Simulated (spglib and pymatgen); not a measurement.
# CsPr(PO$_{3}$)$_{4}$ structure problem

Space group P2₁ (No. 4); a = 7.1736 Å, b = 9.2268 Å, c = 8.8178 Å, α = γ = 90.00°, β = 99.46°

```json
[
 {"atom": "Cs", "site": "2a", "symmetry": "1", "x": "0.3298", "y": "0.1679", "z": "0.8254"},
 {"atom": "Pr", "site": "2a", "symmetry": "1", "x": "0.2016", "y": "0.0044", "z": "0.3024"},
 {"atom": "P", "site": "2a", "symmetry": "1", "x": "0.6455", "y": "0.1308", "z": "0.5436"},
 {"atom": "P", "site": "2a", "symmetry": "1", "x": "0.0602", "y": "0.3959", "z": "0.3742"},
 {"atom": "P", "site": "2a", "symmetry": "1", "x": "0.6935", "y": "0.0770", "z": "0.2269"},
 {"atom": "P", "site": "2a", "symmetry": "1", "x": "0.9162", "y": "0.2784", "z": "0.0703"},
 {"atom": "O", "site": "2a", "symmetry": "1", "x": "0.1523", "y": "0.2531", "z": "0.4059"},
 {"atom": "O", "site": "2a", "symmetry": "1", "x": "0.2097", "y": "0.5203", "z": "0.3618"},
 {"atom": "O", "site": "2a", "symmetry": "1", "x": "0.7250", "y": "0.1612", "z": "0.3878"},
 {"atom": "O", "site": "2a", "symmetry": "1", "x": "0.4601", "y": "0.0573", "z": "0.5094"},
 {"atom": "O", "site": "2a", "symmetry": "1", "x": "0.4926", "y": "0.0333", "z": "0.1832"},
 {"atom": "O", "site": "2a", "symmetry": "1", "x": "0.9549", "y": "0.4020", "z": "0.1985"},
 {"atom": "O", "site": "2a", "symmetry": "1", "x": "0.0746", "y": "0.1731", "z": "0.0896"},
 {"atom": "O", "site": "2a", "symmetry": "1", "x": "0.1426", "y": "0.8510", "z": "0.0778"},
 {"atom": "O", "site": "2a", "symmetry": "1", "x": "0.0767", "y": "0.9495", "z": "0.5307"},
 {"atom": "O", "site": "2a", "symmetry": "1", "x": "0.7271", "y": "0.2047", "z": "0.1126"},
 {"atom": "O", "site": "2a", "symmetry": "1", "x": "0.3406", "y": "0.7668", "z": "0.3673"},
 {"atom": "O", "site": "2a", "symmetry": "1", "x": "0.1552", "y": "0.4667", "z": "0.7678"}
]
```

Primitive lattice vectors (Å):
```
 7.1736   0.0000   0.0000
 0.0000   9.2268   0.0000
-1.4488   0.0000   8.6980
```

Give the reciprocal lattice vectors (with 2π) and the volume of the Brillouin zone.

rows in 1/Å:
```
0.8759  0.0000  0.1459
0.0000  0.6810  0.0000
0.0000  0.0000  0.7224
```

Zone volume 0.4309 Å⁻³.

Reduce the Γ-centred 6×4×4 Monkhorst–Pack mesh by symmetry and time reversal: how many points are left?

42 of 96.

The structure is the DFT-relaxed one (GGA, GGA+U or r2SCAN) of Materials Project entry mp-17770. (spglib and pymatgen; tolerance 0.01 Å.)
